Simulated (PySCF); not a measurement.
Be(SeH)(OSiH3) (BeH₄OSeSi), SMILES [O]([Be][SeH])[SiH3]. Heavy atoms are numbered as in [Be:1]([SeH:2])[O:4][SiH3:5]. Hydrogens are named by the atom that carries them.

Coordinates come from a PBE0-D3(BJ)/def2-SVP optimisation. The structure was generated by enumeration; whether it is a known compound was not checked. The values are those of a single conformer.

Level of theory: PBE0/pcSseg-1 (PySCF).

GIAO shieldings, no solvent; atoms alike by connectivity are averaged. δ = σ(ref) − σ: ⁷⁷Se against Me2Se (σ = 1740.1 ppm); ¹H against TMS (σ = 31.56 ppm); ¹⁷O against H2O (σ = 334.2 ppm); ²⁹Si against TMS (σ = 352.7 ppm), references at their B3LYP-D3(BJ)/def2-TZVP geometries, non-relativistic.

```tsv
nucleus	atoms	count	δ (ppm)
⁷⁷Se	Se2 (SeH)	1	-654.3
¹H	H on Si5	3	5.40
¹H	H on Se2	1	0.03
¹⁷O	O4	1	51.7
²⁹Si	Si5 (SiH3)	1	-37.9
```
